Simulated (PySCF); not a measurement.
Gas-phase reaction: 3 CH3CHO (ethanal) + 3 C3H8 ⇌ 3 H2O + 5 C3H6 (propylene)

Energies from PySCF (xtb for GFN2), thermal terms from the rigid-rotor harmonic-oscillator model, ideal gas at 1 bar. Table values come from the NASA 1993 polynomials. † marks an energy on the PBE0/def2-TZVP geometry and frequencies; other levels use their own. CCSD(T) freezes the core. 6-31G* has spherical d functions here. All species are closed-shell singlets. B3LYP is the form with VWN-RPA correlation. For this reaction the table lies outside the span of B3LYP, CCSD(T), M06-2X, MP2, PBE0, r2SCAN, ωB97M-V, ωB97X-V in their largest bases here; which side is off was not settled. CCSD(T) isn't extrapolated to the basis-set limit.

Levels: a) PBE/def2-TZVP†; b) CCSD(T)/def2-TZVPP†; c) GFN2-xTB; d) CCSD(T)/def2-SVP†; e) B3LYP/6-31G*.

### Question
Order the levels by the distance of their ΔH°(298 K) from the table for this reaction, closest first.

### Answer
b (+19 kJ), a (+74 kJ), d (+120 kJ), c (+172 kJ), e (+210 kJ)

The table gives 186 kJ. The order holds for this reaction alone, and for the 1993 entries, some of which have been revised since.
